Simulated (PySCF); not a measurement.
Gas-phase reaction: Si + 2 CO ⇌ SiO2 + 2 C

Energies from PySCF, thermal terms from the rigid-rotor harmonic-oscillator model, ideal gas at 1 bar. 'Table' is the NASA 1993 thermochemical table (part measured, part estimated). After a fit of one offset per element over all species, the range-separated, M06-2X, PBE0/def2-QZVP and CCSD(T)/def2-TZVPP enthalpies, where run, lie to one side of the table for SiO2 (+35 kJ/mol): a fault of the table's entry, another state or a shared error of the levels is possible; this was not checked at source. † marks an energy on the PBE0/def2-TZVP geometry and frequencies; other levels use their own. MP2 and CCSD(T) freeze the core. Open shells (unrestricted): Si (multiplicity 3, electronic degeneracy 9), C (multiplicity 3, electronic degeneracy 9); the rest are closed-shell singlets. Spin-orbit splitting is ignored; it lowers the true energy and changes the entropy of Si, C. B3LYP is the form with VWN-RPA correlation. MP2 isn't extrapolated to the basis-set limit; its ΔH°(298 K) is 1010.9 kJ in def2-SVP and 919.4 kJ in def2-TZVPP. CCSD(T) isn't extrapolated to the basis-set limit; its ΔH°(298 K) is 1014.7 kJ in def2-SVP and 918.9 kJ in def2-TZVPP. The harmonic model lacks anharmonicity and excited electronic states, which grow with temperature; levels with a mode under 35 cm⁻¹ are left out. The table's entry may be an old estimate for SiO2 (not checked at source). Warning, large T1 diagnostic: SiO2 (CCSD(T)/def2-SVP†).

```tsv
level	ΔH°(298 K), kJ	minus table	ΔG°(1400 K), kJ
table	899.0	-	912.9
B3LYP/def2-TZVP†	919.8	20.8	929.9
BLYP/def2-TZVP†	916.7	17.7	926.8
CCSD(T)/def2-SVP†	1014.7	115.7	1024.8
M06-2X/def2-TZVP†	938.7	39.7	948.8
MP2/def2-SVP†	1010.9	111.9	1021.0
MP2/def2-TZVPP†	919.4	20.4	929.4
PBE/def2-SVP	1012.7	113.7	1021.2
PBE/def2-TZVP†	947.8	48.8	957.9
LDA/def2-TZVP†	993.0	94.0	1003.1
ωB97M-V/def2-TZVP†	943.2	44.2	953.2
ωB97X-V/def2-TZVP†	926.8	27.8	936.9
```
